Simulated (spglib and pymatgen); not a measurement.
```cif
data_Lu2Ru4Si4
_chemical_formula_sum 'Lu2 Si4 Ru4'
_space_group_name_H-M_alt 'I4/mmm'
_space_group_IT_number 139
_space_group_name_Hall '-I 4 2'
_cell_length_a 4.14427
_cell_length_b 4.14427
_cell_length_c 9.37816
_cell_angle_alpha 90.000
_cell_angle_beta 90.000
_cell_angle_gamma 90.000
loop_
_atom_site_label
_atom_site_type_symbol
_atom_site_symmetry_multiplicity
_atom_site_Wyckoff_symbol
_atom_site_fract_x
_atom_site_fract_y
_atom_site_fract_z
_atom_site_occupancy
Lu1 Lu 2 a 0.00000 0.00000 0.00000 1
Si1 Si 4 e 0.00000 0.00000 0.36937 1
Ru1 Ru 4 d 0.00000 0.50000 0.25000 1
```

Q: Do the factor-group analysis of the Γ-point phonons.

A: Point group 4/mmm, 5 atoms in the primitive cell, 15 modes. Γ = A1g + B1g + 2Eg + 3A2u + 3Eu. Acoustic: A2u + Eu. IR active: 2A2u + 2Eu. Raman active: A1g + B1g + 2Eg. Silent: none. (Labels as in phonopy's character tables, standard setting.)

Structure: Materials Project mp-10453, relaxed with DFT. Analysis: spglib and pymatgen, 0.01 Å.
